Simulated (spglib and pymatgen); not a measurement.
```
LuF3
1.0
    6.57548     0.00000     0.00000
   -3.28774     5.69453     0.00000
    0.00000     0.00000     6.76122
Lu F
6 18
Direct
  0.34685   0.00000   0.75000
  0.65315   0.00000   0.25000
  0.00000   0.34685   0.75000
  0.00000   0.65315   0.25000
  0.65315   0.65315   0.75000
  0.34685   0.34685   0.25000
  0.00000   0.00000   0.75000
  0.00000   0.00000   0.25000
  0.33333   0.66667   0.68310
  0.66667   0.33333   0.31690
  0.66667   0.33333   0.81690
  0.33333   0.66667   0.18310
  0.37558   0.30466   0.57752
  0.62442   0.69534   0.42248
  0.69534   0.07092   0.57752
  0.30466   0.92908   0.42248
  0.92908   0.62442   0.57752
  0.07092   0.37558   0.42248
  0.30466   0.37558   0.92248
  0.69534   0.62442   0.07752
  0.07092   0.69534   0.92248
  0.92908   0.30466   0.07752
  0.62442   0.92908   0.92248
  0.37558   0.07092   0.07752
```

**Question.** Determine the space group and list the independent atoms.

**Answer.** Trigonal, point group -3m, Pearson symbol hP24; the primitive cell holds 24 atoms. Sites, in one of the equivalent choices of origin:

Space group P-3c1 (No. 165); a = 6.575 Å, b = 6.575 Å, c = 6.761 Å, α = 90.00°, β = 90.00°, γ = 120.00°

```json
[
 {"atom": "Lu", "site": "6f", "symmetry": ".2.", "x": "0.3468", "y": "0.3468", "z": "0.2500"},
 {"atom": "F", "site": "2a", "symmetry": "32.", "x": "0.0000", "y": "0.0000", "z": "0.2500"},
 {"atom": "F", "site": "4d", "symmetry": "3..", "x": "0.3333", "y": "0.6667", "z": "0.1831"},
 {"atom": "F", "site": "12g", "symmetry": "1", "x": "0.3756", "y": "0.0709", "z": "0.0775"}
]
```

Coordinates from mp-1210818 of the Materials Project (computed, not measured). Worked out with spglib and pymatgen to 0.01 Å.
